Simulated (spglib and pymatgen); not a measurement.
**Tc3Os: a form to analyse**

Space group P6₃/mmc (No. 194); a = b = 5.4877 Å, c = 4.3511 Å, α = β = 90.00°, γ = 120.00°

```
atom  site  symmetry       x       y       z
----  ----  --------  ------  ------  ------
Tc      6h       mm2  0.1657  0.3313  0.2500
Os      2d      -6m2  0.6667  0.3333  0.2500
```

**Question.** Which lines does a powder of this crystal give with Mo Kα radiation (λ = 0.71073 Å)?

**Answer.** Simulated powder pattern, Mo Kα, λ = 0.71073 Å (kinematic, ideal powder, no thermal factors, no anomalous dispersion; the 30 strongest lines at most, above 1 %, up to 2θ = 45°):

| 2θ (°) | I/Imax (%) | hkl |
|---|---|---|
| 8.58 | 3.4 | (1 0 -1 0) |
| 12.71 | 10.0 | (1 0 -1 1) |
| 14.88 | 4.5 | (1 1 -2 0) |
| 17.20 | 24 | (2 0 -2 0) |
| 18.80 | 25 | (0002) |
| 19.62 | 100 | (2 0 -2 1) |
| 24.06 | 2.8 | (1 1 -2 2) |
| 24.72 | 3.7 | (2 1 -3 1) |
| 25.59 | 16 | (2 0 -2 2) |
| 25.93 | 1.1 | (3 0 -3 0) |
| 29.69 | 1.2 | (1 0 -1 3) |
| 30.02 | 19 | (2 2 -4 0) |
| 32.22 | 1.2 | (3 0 -3 2) |
| 32.72 | 1.8 | (3 1 -4 1) |
| 33.36 | 21 | (2 0 -2 3) |
| 34.81 | 3.0 | (4 0 -4 0) |
| 35.66 | 22 | (2 2 -4 2) |
| 36.12 | 16 | (4 0 -4 1) |
| 36.71 | 1.2 | (2 1 -3 3) |
| 38.14 | 3.0 | (0004) |
| 39.27 | 1.1 | (3 2 -5 1) |
| 39.85 | 3.9 | (4 0 -4 2) |
| 42.11 | 3.3 | (2 0 -2 4) |

Structure: Materials Project mp-862779, relaxed with DFT. Worked out with spglib and pymatgen to 0.01 Å.
